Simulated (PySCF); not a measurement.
Gas-phase reaction: 5 HCOOH + C₃H₄ (propyne) = 5 COOH + 3 CH₃

Energies from PySCF (xtb for GFN2), thermal terms from the rigid-rotor harmonic-oscillator model, ideal gas at 1 bar. 'Table' is the NASA 1993 thermochemical table (part measured, part estimated). After a fit of one offset per element over all species, the range-separated, M06-2X, PBE0/def2-QZVP and CCSD(T)/def2-TZVPP enthalpies, where run, lie to one side of the table for COOH (+33 kJ/mol): a fault of the table's entry, another state or a shared error of the levels is possible; this was not checked at source. † marks an energy on the PBE0/def2-TZVP geometry and frequencies; other levels use their own. MP2 and CCSD(T) freeze the core. 6-31G* has spherical d functions here. Open shells (unrestricted): COOH (multiplicity 2), CH₃ (multiplicity 2); the rest are closed-shell singlets. GFN2 has no spin-polarisation term. B3LYP is the form with VWN-RPA correlation. For this reaction the table lies outside the span of B3LYP, CCSD(T), M06-2X, MP2, PBE0, r2SCAN, ωB97M-V, ωB97X-V in their largest bases here; which side is off was not settled. MP2 isn't extrapolated to the basis-set limit. CCSD(T) isn't extrapolated to the basis-set limit. The table's entry may be an old estimate for COOH (not checked at source).

| level | ΔH°(298 K), kJ |
|---|---|
| table | 1084.0 |
| B3LYP/6-31G* | 1182.8 |
| CCSD(T)/def2-SVP† | … |
| CCSD(T)/def2-TZVPP† | … |
| GFN2-xTB | 1608.6 |
| HF/6-31G* | 868.9 |
| HF/def2-TZVP† | 865.2 |
| MP2/def2-TZVPP† | … |
| PBE0/def2-TZVP | … |
| LDA/def2-TZVP† | 1390.9 |
| ωB97M-V/def2-TZVP† | 1257.6 |

Q: Fill in the missing entries.

A: 
- CCSD(T)/def2-SVP†, ΔH°(298 K), kJ: 1201.2
- CCSD(T)/def2-TZVPP†, ΔH°(298 K), kJ: 1230.2
- MP2/def2-TZVPP†, ΔH°(298 K), kJ: 1297.1
- PBE0/def2-TZVP, ΔH°(298 K), kJ: 1180.2
